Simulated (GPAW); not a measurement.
**Convergence study of the plane-wave cutoff for MgSe (P3m1, 4 atoms in the cell)**

```
CELL_PARAMETERS angstrom
      4.23413     0.00000     0.00000
     -2.11707     3.66687     0.00000
      0.00000     0.00000     6.83717
ATOMIC_POSITIONS crystal
  Mg 0.66667 0.33333 0.50562
  Mg 0.33333 0.66667 0.99831
  Se 0.66667 0.33333 0.87669
  Se 0.33333 0.66667 0.37669
```

Level of theory: LDA (Perdew-Wang 92), GPAW PAW datasets LDA (gpaw-data 1.0.1) (plane waves; GPAW).

Base settings: mode = pw; ecut = 800 eV; xc = LDA; kpts = 3 3 2; mesh shift (steps) = 0 0 0; occupations.name = fixed-uniform; nbands = -8; convergence.bands = -6; symmetry.symmorphic = false; symmetry.tolerance = 0.0005.

The second cell is the first with its lattice scaled by 0.98.

The mesh stays at the base's, so the ladder's end is converged at best in this setting alone.

Only quantities that move along the ladder and can be compared are tabulated; the gap is left out on so coarse a mesh.

The count of work is k-points × plane waves × bands × iterations; it is no time. Core times come from one kind of shared machine, to one figure; runs under 30 s give none.

The starting cell comes from a database of computed structures (which also holds hypothetical and non-ambient phases and stackings), without a prior relaxation at this level. Its lattice was rescaled by up to half a per cent. One atom was moved a little off its site on purpose.

```tsv
ecut	free energy less the last step's (meV/atom)	energy of the compressed cell less the first (meV/atom)	pressure (GPa)	count of work / last	core time / last (rough)
280 eV	160.34	-2.50	-3.46	0.050	–
320 eV	106.46	-4.00	-3.46	0.064	–
360 eV	63.84	-4.80	-3.15	0.072	–
400 eV	35.21	-4.60	-2.76	0.090	–
440 eV	17.89	-4.64	-2.44	0.11	–
480 eV	8.41	-4.71	-2.21	0.15	–
560 eV	1.67	-4.70	-1.95	0.16	–
640 eV	0.47	-4.70	-1.88	0.19	–
720 eV	0.31	-4.71	-1.87	0.23	–
800 eV	0.21	-4.71	-1.87	0.27	0.3
880 eV	0.11	-4.71	-1.87	0.31	–
960 eV	0.05	-4.71	-1.87	0.35	–
1080 eV	0.01	-4.71	-1.87	0.42	0.4
1200 eV	0.00	-4.71	-1.87	0.49	0.3
1400 eV	0.00	-4.71	-1.87	0.62	0.5
1600 eV	0.00	-4.71	-1.87	0.76	0.4
1920 eV	0.00	-4.71	-1.87	1.0	1
```

Coarsest ecut that holds the pressure within 0.1 GPa of the last step, with all finer ones: 560 eV, at 0.16 of the last step's count of work; the step before is off by 0.34 GPa.

Coarsest ecut that holds the energy of the compressed cell less the first within 2 meV/atom of the last step, with all finer ones: 320 eV, at 0.064 of the last step's count of work; the step before is off by 2.2 meV/atom.

Coarsest ecut that holds the free energy within 1 meV/atom of the last step, with all finer ones: 640 eV, at 0.19 of the last step's count of work; the step before is off by 1.7 meV/atom.

The energy difference between the two cells stays within 1 meV/atom of the last step's from 320 eV on, the total only from 640 eV on: much of the error is common to both cells and cancels.

At the lowest cutoff the pressure lies 1.6 GPa under the last step's, the usual sign of Pulay stress in an incomplete plane-wave basis.
